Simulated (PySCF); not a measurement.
Ligand exchange on a metal centre used in film growth or etching (Ta F-CH3). All species are isolated molecules in the gas phase.

All values below come from PBE-D3(BJ)/def2-TZVP // PBE-D3(BJ)/def2-SVP (PySCF). 

```tsv
species	charge on the central atom (Mulliken) (e)	mean distance from the central atom to its bonded neighbours (Å)	HOMO (eV)
0 of 5 F replaced by CH3 ([Ta(F)5])	1.57	1.881	-10.17
1 of 5 F replaced by CH3	1.38	1.939	-8.30
3 of 5 F replaced by CH3	…	…	-6.58
4 of 5 F replaced by CH3 ([Ta(F)(CH3)4])	1.08	2.127	-6.20
5 of 5 F replaced by CH3 ([Ta(CH3)5])	1.10	2.180	…
```

Q: Complete the blanks.

A: 
- 3 of 5 F replaced by CH3, charge on the central atom (Mulliken) (e): 1.19
- 3 of 5 F replaced by CH3, mean distance from the central atom to its bonded neighbours (Å): 2.065
- 5 of 5 F replaced by CH3 ([Ta(CH3)5]), HOMO (eV): -5.91
